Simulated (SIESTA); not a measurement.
SIESTA 5.4.2, DFT, PBE, numerical atomic orbitals DZP, PseudoDojo PBE standard norm-conserving (rewritten from UPF to PSML): SrP2, atoms displaced (from the phase in space group 14, mp-1105302) (P12Sr6), 18 atoms. Basis and mesh were picked for this test and aren't claimed converged.

```json
{
  "cell": "6.15, 11.94, 7.49 Å; 90, 126.7, 90°",
  "distance_to_the_nearest_atom": "2.15 to 3.12 Å",
  "task": "scf",
  "k mesh": "4×2×4",
  "PAO.BasisSize": "DZP",
  "PAO.EnergyShift": "0.01 Ry",
  "ElectronicTemperature": "300 K",
  "MaxSCFIterations": "200",
  "SCF.Mixer.Method": "Pulay",
  "SCF.Mixer.Weight": "0.25",
  "SCF.Mixer.History": "6",
  "SCF.DM.Tolerance": "0.0001",
  "Diag.ParallelOverK": "true",
  "SolutionMethod": "diagon (default)",
  "Diag.Algorithm": "Divide-and-Conquer (default)",
  "SCF.Mix": "Hamiltonian (default)",
  "SCF.H.Tolerance": "0.001 eV (default)",
  "SCF.Mixer.Variant": "stable (default)",
  "k-points (reference run)": "23",
  "basis orbitals (reference run)": "210",
  "electrons (reference run)": "120",
  "real-space mesh (reference run)": "64×150×90"
}
```

```xyz
18
Lattice="6.1540 0.0000 0.0000 0.0000 11.9439 0.0000 -4.4800 0.0000 6.0015" Properties=species:S:1:pos:R:3 pbc="T T T"
P     -2.7908     4.7505     4.3085
P      4.5137     7.1828     1.7140
P      2.2082    10.7226     4.6796
P     -0.5310     1.2389     1.2574
P     -1.2393     1.5574     3.4163
P      2.9755    10.3578     2.5958
P      0.6441     7.5692     5.6457
P      0.9826     4.3710     0.3679
P     -0.9298     3.6853     3.9890
P      2.6214     8.3008     1.9922
P      0.3631     9.6709     5.0260
P      1.3489     2.3062     0.9660
Sr     1.8076     1.9504     4.1458
Sr    -0.1589     9.9757     1.8973
Sr    -2.3596     7.9395     4.8674
Sr     3.9876     3.9968     1.1194
Sr     0.8130     5.9885     2.9440
Sr     3.0739     0.0453     0.0452
```

Differences are taken against the run with MeshCutoff = 400 Ry; no run here is proven converged. One run each, on a shared machine, so no times are given.

Measured:

```json
[
 {"setting": "the reference", "mesh": "64×150×90", "energy against the reference": "—", "difference in forces (largest component)": "—", "difference in pressure": "—"},
 {"setting": "MeshCutoff = 300 Ry", "mesh": "60×144×72", "energy against the reference": "+0.019 meV/atom", "difference in forces (largest component)": "1.2 meV/Å", "difference in pressure": "under 0.001 GPa"},
 {"setting": "MeshCutoff = 100 Ry", "mesh": "32×80×48", "energy against the reference": "+0.60 meV/atom", "difference in forces (largest component)": "12 meV/Å", "difference in pressure": "0.0053 GPa"}
]
```

**Question.** How far does the result lie from the reference with MeshCutoff = 200 Ry?

**Answer.** mesh: 50×120×60; energy against the reference: +0.093 meV/atom; difference in forces (largest component): 1.4 meV/Å; difference in pressure: 0.0013 GPa. Total energies are compared here; the mesh comes in steps, so neighbouring cutoffs can share one.
